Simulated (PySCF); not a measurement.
Gas-phase reaction: 2 N + 3 Si₂H₆ → 2 trisilylamine

Method: PySCF energies plus ideal-gas RRHO corrections (1 bar). † marks an energy on the PBE0/def2-TZVP geometry and frequencies; other levels use their own. 6-31G* has spherical d functions here. Open shells (unrestricted): N (multiplicity 4); the rest are closed-shell singlets. B3LYP is the form with VWN-RPA correlation.

BLYP/def2-TZVP† gives ΔH°(298 K) = -1275 kJ.

**Question.** What do B3LYP/6-31G*, M06-2X/def2-TZVP†, ωB97M-V/def2-TZVP† give?

**Answer.** B3LYP/6-31G*: -1198 kJ; M06-2X/def2-TZVP†: -1368 kJ; ωB97M-V/def2-TZVP†: -1349 kJ. For scale, ΔH°(298 K) is -1275 kJ at this level, -1349 kJ at ωB97M-V/def2-TZVP†, and runs from -1534 to -731 kJ over the 17 levels computed.
